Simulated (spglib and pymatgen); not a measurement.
Space group P6₃/mmc (No. 194); a = b = 7.2088 Å, c = 5.9402 Å, α = β = 90.00°, γ = 120.00°

| atom | site | symmetry | x | y | z |
|---|---|---|---|---|---|
| Cs | 2d | -6m2 | 0.6667 | 0.3333 | 0.2500 |
| Ni | 2a | -3m. | 0.0000 | 0.0000 | 0.0000 |
| Cl | 6h | mm2 | 0.1520 | 0.3041 | 0.2500 |

All Cs atoms are moved by 0.15 Å along [100], the rest is kept.

Task: Which space group has the crystal after this change?

Result: Orthorhombic, point group mm2 (order 4, from 24), Pearson symbol oS20. Geometry alone; nothing is said of energy. Sites in one of the equivalent settings:

Space group Ama2 (No. 40); a = 5.940 Å, b = 12.486 Å, c = 7.209 Å, α = 90.00°, β = 90.00°, γ = 90.00°

| atom | site | symmetry | x | y | z |
|---|---|---|---|---|---|
| Cs | 4b | m.. | 0.2500 | 0.3333 | 0.0208 |
| Ni | 4a | ..2 | 0.0000 | 0.0000 | 0.0000 |
| Cl | 4b | m.. | 0.7500 | 0.1520 | 0.0000 |
| Cl | 4b | m.. | 0.2500 | 0.0760 | 0.2281 |
| Cl | 4b | m.. | 0.2500 | 0.0760 | 0.7719 |

Structure: Materials Project mp-22950, relaxed with DFT. (spglib and pymatgen; tolerance 0.01 Å.)
